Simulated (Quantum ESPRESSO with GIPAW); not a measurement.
# 1H: structure against shift in 13 solids

All values are calculated: GIPAW with PBEsol, plane-wave PAW files from pslibrary 1.0.0 recipes, without spin-orbit coupling (Quantum ESPRESSO with GIPAW, a patched development version). To turn shieldings into shifts, lines fitted to measured solids are used. 1H: δ = (29.71 − σ) / 1.204, zero at TMS, fitted to 11 measured values, from Ca(BH4)2, Ca(OH)2, CsH2PO4, LiBH4, LiH, MgH2, NaH, NaOH and NH4H2PO4, with a scatter of 0.61 ppm r.m.s., with σ taken with the shape term of a sphere. Kinds of site that fitted badly were split off after the misses were seen, so the scatter is that of the points kept. Spans are on the shift scale, from tensors without the shape term.

Some cells are computed entries of the Materials Project and may be hypothetical forms.

One H site from each crystal (a cation's neighbours lie within 1.2 to 1.3 times its shortest bond, with room for larger anions, an anion's are the cations that count it, and covalent partners count by their radii):

```tsv
crystal	space group	surroundings	neighbours	mean bond (Å)	δ_iso (ppm)	span (ppm)
NaHF2	R-3m	centred between two F	2	1.143	13.77	41.01
CH2ClF	P2_1	bound to C	1	1.098	4.91	7.59
SnH8N2Cl6	Fm-3m	bound to N	1	1.038	4.70	10.72
MgH2	P4_2/mnm	bound to Mg3	3	1.955	2.82	2.45
CH3I	Pnma	bound to C	1	1.097	2.45	10.27
CH6FN	R3m	bound to C	1	1.101	2.02	8.94
CH3Cl	Cmc2_1	bound to C	1	1.098	2.00	8.55
C3H12BN	R3m	bound to C	1	1.099	1.83	6.56
CH2Cl	Pnma	bound to C	1	1.102	0.60	5.07
CH4	I-43m	bound to C	1	1.099	-0.72	8.09
HCl	Imm2	bound to Cl	1	1.293	-1.25	14.20
```

Ranges by kind of site: C: -0.72 to 4.91 ppm (7 sites).

Q: What do these two sites give?

```tsv
crystal	space group	surroundings	neighbours	mean bond (Å)
C4H8Br4Si	P-42_1c	bound to C	1	1.102
C3H9ClN	P-1	bound to C	1	1.106
```

Calculated:

```tsv
crystal	space group	surroundings	neighbours	mean bond (Å)	δ_iso (ppm)	span (ppm)
C4H8Br4Si	P-42_1c	bound to C	1	1.102	3.04	10.62
C3H9ClN	P-1	bound to C	1	1.106	2.40	8.07
```

C4H8Br4Si (P-42_1c) lies inside the range of the 7 listed sites of the same kind. C3H9ClN (P-1) lies inside the range of the 7 listed sites of the same kind.

Measured cost of this study's runs, whether or not they are used above (PBEsol), on shared hosts:

| program | run | formula | atoms | k-mesh | cutoff | hardware | runs | wall time |
| --- | --- | --- | --- | --- | --- | --- | --- | --- |
| Quantum ESPRESSO's pw.x | SCF | various | 9 to 34 | 2×2×3 to 4×4×4 | 55 Ry to 65 Ry | 4 MPI ranks of Arm Neoverse V1 | 6 | 9.8 s to 6.5 min each |
| Quantum ESPRESSO's gipaw.x | NMR shieldings | various | 6 to 34 | 2×2×3 to 6×6×6 | 55 Ry to 65 Ry | 4 MPI ranks of Arm Neoverse V1 | 9 | 65 s to 1.5 h each |
| Quantum ESPRESSO | SCF | NaHF2; H4C | 4 to 5 | 5×5×5 to 6×6×6 | 55 Ry to 75 Ry | 4 MPI ranks of Arm Neoverse V2 | 2 | 5.5 to 17 s each |
| Quantum ESPRESSO's gipaw.x | NMR shieldings | NaHF2; HCl; H4C | 2 to 5 | 5×5×5 to 6×6×6 | 55 Ry to 75 Ry | 4 MPI ranks of Arm Neoverse V2 | 3 | 10 s to 4.8 min each |
| Quantum ESPRESSO | SCF | H2CClF; SnH8N2Cl6 | 10 to 17 | 3×4×2 to 6×6×6 | 55 Ry | 4 MPI ranks of Arm Neoverse V1 | 2 | 21 to 88 s each |
| Quantum ESPRESSO | SCF | H3CCl | 10 | 4×4×2 | 55 Ry | 4 MPI ranks of Arm Neoverse N1 | 1 | 37 s |
| Quantum ESPRESSO's gipaw.x | NMR shieldings | H3CCl | 10 | 4×4×2 | 55 Ry | 4 MPI ranks of Arm Neoverse N1 | 1 | 3.3 min |
| Quantum ESPRESSO's pw.x | SCF | HCl | 2 | 5×5×5 | 55 Ry | 4 MPI ranks of Arm Neoverse V2 | 1 | 3.9 s |

Each time is that of one step. Some steps read the files of earlier runs, which need not all be listed here.

[Logs are printed without paths, hosts, clocks, repeated set-up lines and the standing remarks that a program may print on its own settings, such as how far it seeks lower states.]

[Hosts, paths, dates, database ids (printed as entryN), source tags and the programs' standing remarks are cut or masked in the printed files.]

[This study's Quantum ESPRESSO runs used a patched development version (8.0dev).]
